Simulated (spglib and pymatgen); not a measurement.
# Dy2(InSn)3 in Pmmm

Space group Pmmm (No. 47); a = 4.6738 Å, b = 4.6853 Å, c = 9.3371 Å, α = β = γ = 90.00°

```
atom  site  symmetry       x       y       z
----  ----  --------  ------  ------  ------
Dy      2q       mm2  0.0000  0.0000  0.2483
In      2t       mm2  0.5000  0.5000  0.2508
In      1g       mmm  0.0000  0.5000  0.5000
Sn      1e       mmm  0.0000  0.5000  0.0000
Sn      1d       mmm  0.5000  0.0000  0.5000
Sn      1b       mmm  0.5000  0.0000  0.0000
```

The cell is strained by -2 % along [100]; perpendicular directions and fractional coordinates are kept.

Question: Which space group has the crystal after this change?

Answer: Orthorhombic, point group mmm (order 8, from 8), Pearson symbol oP8. (No energy is implied.) Sites in one of the equivalent settings:

Space group Pmmm (No. 47); a = 4.5803 Å, b = 4.6853 Å, c = 9.3371 Å, α = β = γ = 90.00°

| atom | site | symmetry | x | y | z |
|---|---|---|---|---|---|
| Dy | 2q | mm2 | 0.0000 | 0.0000 | 0.2483 |
| In | 2t | mm2 | 0.5000 | 0.5000 | 0.2508 |
| In | 1g | mmm | 0.0000 | 0.5000 | 0.5000 |
| Sn | 1e | mmm | 0.0000 | 0.5000 | 0.0000 |
| Sn | 1d | mmm | 0.5000 | 0.0000 | 0.5000 |
| Sn | 1b | mmm | 0.5000 | 0.0000 | 0.0000 |

Structure: Materials Project mp-1225415, relaxed with DFT. Worked out with spglib and pymatgen to 0.01 Å.
